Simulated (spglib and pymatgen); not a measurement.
```
CELL_PARAMETERS angstrom
      4.12222     0.00000     0.00000
     -2.06111     3.56995     0.00000
      0.00000     0.00000     8.85892
ATOMIC_POSITIONS crystal
  La 0.00000 0.00000 0.20769
  La 0.00000 0.00000 0.79231
  Ni 0.33333 0.66667 0.00000
  Ni 0.66667 0.33333 0.00000
  I  0.66667 0.33333 0.50000
```

Problem. Compute the reciprocal basis b1, b2, b3 (a_i·b_j = 2π δ_ij).

Solution. rows in 1/Å:
```
1.5242  0.8800  0.0000
0.0000  1.7600  0.0000
0.0000  0.0000  0.7092
```

Zone volume 1.903 Å⁻³.

Problem. Reduce the Γ-centred 12×12×4 Monkhorst–Pack mesh by symmetry and time reversal: how many points are left?

Solution. 57 of 576.

Problem. Give a standard band path and its points in this reciprocal basis.

Solution. One answer among several that fit: the path of Hinuma et al. (seekpath, lattice type hP2): Γ–M, M–K, K–Γ, Γ–A, A–L, L–H, H–A, L–M, H–K.

| point | k1 | k2 | k3 |
|---|---|---|---|
| Γ | 0.0000 | 0.0000 | 0.0000 |
| M | 0.5000 | 0.0000 | 0.0000 |
| K | 0.3333 | 0.3333 | 0.0000 |
| A | 0.0000 | 0.0000 | 0.5000 |
| L | 0.5000 | 0.0000 | 0.5000 |
| H | 0.3333 | 0.3333 | 0.5000 |

Coordinates from mp-1070264 of the Materials Project (computed, not measured). By spglib and pymatgen, symprec 0.01 Å.
